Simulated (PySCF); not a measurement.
Gas-phase reaction: SO3 + NO → SO2 + NO2

Energies from PySCF, thermal terms from the rigid-rotor harmonic-oscillator model, ideal gas at 1 bar. Table values come from the NASA 1993 polynomials. † marks an energy on the PBE0/def2-TZVP geometry and frequencies. Open shells (unrestricted): NO (multiplicity 2), NO2 (multiplicity 2); the rest are closed-shell singlets. Spin-orbit splitting is ignored; it lowers the true energy and changes the entropy of NO. B3LYP is the form with VWN-RPA correlation.

PBE0/def2-QZVP† gives ΔH°(298 K) = 25.2 kJ.

What does B3LYP/def2-TZVP† give, and where does the table lie?

B3LYP/def2-TZVP†: 17.7 kJ. Table: 41.8 kJ.
